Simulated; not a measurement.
**Habitual settings against a tight run: Ba2ScTaO6 (P1, 10 atoms in the cell)**

Self-consistent single point.

```yaml
crystal:
  lattice:
    - [0.00000, 4.15743, 4.15743]
    - [4.15743, 0.00000, 4.15743]
    - [4.15743, 4.15743, 0.00000]
  atoms:
    - { symbol: Ba, position: [0.25936, 0.24968, 0.23984] }
    - { symbol: Ba, position: [0.76327, 0.72827, 0.75399] }
    - { symbol: Sc, position: [0.48779, 0.49255, 0.49571] }
    - { symbol: Ta, position: [0.00252, 0.99298, 0.99329] }
    - { symbol: O, position: [0.73481, 0.26029, 0.25170] }
    - { symbol: O, position: [0.24915, 0.74974, 0.76623] }
    - { symbol: O, position: [0.22912, 0.75254, 0.24749] }
    - { symbol: O, position: [0.76142, 0.25257, 0.75715] }
    - { symbol: O, position: [0.25769, 0.23468, 0.75812] }
    - { symbol: O, position: [0.75487, 0.78671, 0.23648] }
```

Method of the run: PBEsol, default PAW files made with PBE (plane waves).

Base settings: basis.ecutwfc = 420 eV; kpoints.mp_grid.grid = 5 5 5; hamiltonian.xc = pbesol; hamiltonian.pseudopotentials = {kind: paw} (the program's default PAW files); scf.occupations.method = gaussian; scf.occupations.width = 0.02 eV.

Tight run (finer mesh or higher cutoff; not a proven limit): basis.ecutwfc: 420 eV → 590 eV; kpoints.mp_grid.grid: 5 5 5 → 7 7 7; scf.convergence.dr2_threshold: default (1e-07 eV) → 1e-09 eV. It gave top of the valence band (on the code's own zero) 9.46 eV; gap on the k-point mesh 3.21 eV; pressure -4.31 GPa; largest force (vector length) 1.563 eV/Å.

Quick runs, as changes from the base:
- A: the base itself
- B: basis.ecutwfc: 420 eV → 210 eV; kpoints.mp_grid.grid: 5 5 5 → 2 2 2; scf.occupations.method: gaussian → fermi_dirac; scf.occupations.width: 0.02 eV → 0.136 eV
- C: basis.ecutwfc: 420 eV → 250 eV; kpoints.mp_grid.grid: 5 5 5 → 1 1 1; kpoints.mp_grid.shift: default → 0.5 0.5 0.5
- D: basis.ecutwfc: 420 eV → 295 eV; kpoints.mp_grid.grid: 5 5 5 → 4 4 4; scf.occupations.method: gaussian → methfessel_paxton; scf.occupations.width: 0.02 eV → 0.272 eV; scf.convergence.dr2_threshold: default (1e-07 eV) → 0.0001 eV

Gaps are read on each run's own mesh, which may miss the band edges.

The count of work is k-points × plane waves × bands × iterations; it is no time. 

Pressures in the table are the program's without its Pulay estimate, at a fixed set of plane waves; the tight run's value above holds the estimate.

The starting cell comes from a database of computed structures (which also holds hypothetical and non-ambient phases and stackings), without a prior relaxation at this level. Its atoms were displaced at random from the sites of space group no. 225. Spin-orbit coupling is off. In the base run, with a pressure of about -4 GPa the cell is away from its equilibrium volume at this level. In the base run, forces exceed 1 eV/Å.

```
run  energy less tight (meV/atom)  pressure less tight (GPa)  largest miss in a force vector (eV/Å)  gap on the mesh less tight (eV)  count of work / tight
---  ----------------------------  -------------------------  -------------------------------------  -------------------------------  ---------------------
A                             3.9                      -0.53                                  0.001                            0.000                   0.16
B                          3442.2                    -133.02                                  1.251                           -0.025                 0.0081
C                          1026.9                     -56.27                                  0.395                            1.553                 0.0014
D                           335.8                     -21.70                                  0.107                           -0.025                  0.034
```

Among the runs at the tight run's level, the energy misses run from 3.9 to 3442.2 meV/atom.

Left out of this page: 2 runs of the series outside the window shown, repeating another row's setting, or not comparable.

Keys are those of the program.
